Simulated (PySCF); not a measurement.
Gas-phase reaction: 3 ZrCl4.H2O + ZrO2 + O → 4 ZrCl3OH + 2 OH

Energies from PySCF, thermal terms from the rigid-rotor harmonic-oscillator model, ideal gas at 1 bar. S°(298 K) at PBE0/def2-TZVP differs from the NASA 1993 table for ZrO2 (-6 J/mol/K); whether the harmonic model or the table's entry is off was not settled. † marks an energy on the PBE0/def2-TZVP geometry and frequencies; other levels use their own. MP2 and CCSD(T) freeze the core. Open shells (unrestricted): O (multiplicity 3, electronic degeneracy 9), OH (multiplicity 2, electronic degeneracy 4); the rest are closed-shell singlets. Spin-orbit splitting is ignored; it lowers the true energy and changes the entropy of O, OH. B3LYP is the form with VWN-RPA correlation. Zr: scalar-relativistic def2 core potential, no spin-orbit coupling. Adducts (ZrCl4.H2O) have no counterpoise correction, and HF, PBE, BLYP, B3LYP and PBE0 lack dispersion. ZrCl4.H2O, ZrCl3OH: computed as isolated molecules; such fragments, hydroxides, amides, oligomers or adducts are transient or little studied in the gas. MP2 isn't extrapolated to the basis-set limit; its ΔH°(298 K) is -322.7 kJ in def2-SVP and -324.7 kJ in def2-TZVPP. CCSD(T) isn't extrapolated to the basis-set limit. The harmonic model lacks anharmonicity and excited electronic states, which grow with temperature; levels with a mode under 35 cm⁻¹ are left out. Soft modes under 120 cm⁻¹ make the harmonic entropy rough for ZrCl4.H2O, ZrCl3OH. Warning, large T1 diagnostic: ZrO2 (CCSD(T)/def2-SVP†).

```csv
level,"ΔE electronic, kJ","ΔH°(298 K), kJ","ΔS°(298 K), J/K","ΔG°(1200 K), kJ"
B3LYP/def2-TZVP†,-436,-464,145,-639
BLYP/def2-TZVP†,-419,-447,145,-622
CCSD(T)/def2-SVP†,-357,-385,145,-559
HF/def2-TZVP†,-544,-572,145,-746
MP2/def2-SVP†,-295,-323,145,-497
MP2/def2-TZVPP†,-297,-325,145,-499
PBE/def2-SVP,-348,-373,141,-542
PBE/def2-TZVP†,-381,-408,145,-583
PBE0/def2-SVP†,-383,-411,145,-585
LDA/def2-TZVP†,-337,-365,145,-539
```
ΔH° is lowest at HF/def2-TZVP† and highest at MP2/def2-SVP†. No reference value is set beside these.
